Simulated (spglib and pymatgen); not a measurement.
## Cs2NaSmF6: a form to analyse

A powder of Cs2NaSmF6 is cubic.

Simulated powder pattern, Cu Kα, λ = 1.54184 Å (kinematic, ideal powder, no thermal factors, no anomalous dispersion; the 18 strongest lines at most, above 1 %, up to 2θ = 90°):

```json
[
 {"2θ (°)": "16.53", "I/Imax (%)": "23"},
 {"2θ (°)": "27.15", "I/Imax (%)": "100"},
 {"2θ (°)": "31.95", "I/Imax (%)": "13"},
 {"2θ (°)": "33.41", "I/Imax (%)": "11"},
 {"2θ (°)": "38.77", "I/Imax (%)": "38"},
 {"2θ (°)": "42.40", "I/Imax (%)": "5.3"},
 {"2θ (°)": "47.97", "I/Imax (%)": "42"},
 {"2θ (°)": "51.08", "I/Imax (%)": "5.2"},
 {"2θ (°)": "55.99", "I/Imax (%)": "24"},
 {"2θ (°)": "58.79", "I/Imax (%)": "5.1"},
 {"2θ (°)": "63.30", "I/Imax (%)": "19"},
 {"2θ (°)": "66.78", "I/Imax (%)": "3.2"},
 {"2θ (°)": "70.18", "I/Imax (%)": "7.8"},
 {"2θ (°)": "72.67", "I/Imax (%)": "2.8"},
 {"2θ (°)": "76.76", "I/Imax (%)": "22"},
 {"2θ (°)": "79.18", "I/Imax (%)": "2.9"},
 {"2θ (°)": "83.18", "I/Imax (%)": "3.6"},
 {"2θ (°)": "89.50", "I/Imax (%)": "12"}
]
```

Question: What lattice and cell parameters give these lines?

Answer: With 1/d² = (h² + k² + l²)/a², the values of sin²θ stand in the ratios 3 : 8 : 11 : 12 : 16 : 19 : 24 : 27 : 32 : 35 : 40 : 44 : 48 : 51 : 56 : 59 : 64 : 72. Centring F, a = 9.291 Å, b = 9.291 Å, c = 9.291 Å, α = 90.00°, β = 90.00°, γ = 90.00°. Lines: 16.53° (111), 27.15° (220), 31.95° (311), 33.41° (222), 38.77° (400), 42.40° (331), 47.97° (422), 51.08° (511)+(333), 55.99° (440), 58.79° (531), 63.30° (620), 66.78° (622), 70.18° (444), 72.67° (551)+(711), 76.76° (642), 79.18° (731)+(553), 83.18° (800), 89.50° (822)+(660). The structure behind the pattern has space group Fm-3m (No. 225); the lines alone need not fix it.

The structure is the DFT-relaxed one (GGA, GGA+U or r2SCAN) of Materials Project entry mp-1205868. Analysis: spglib and pymatgen, 0.01 Å.
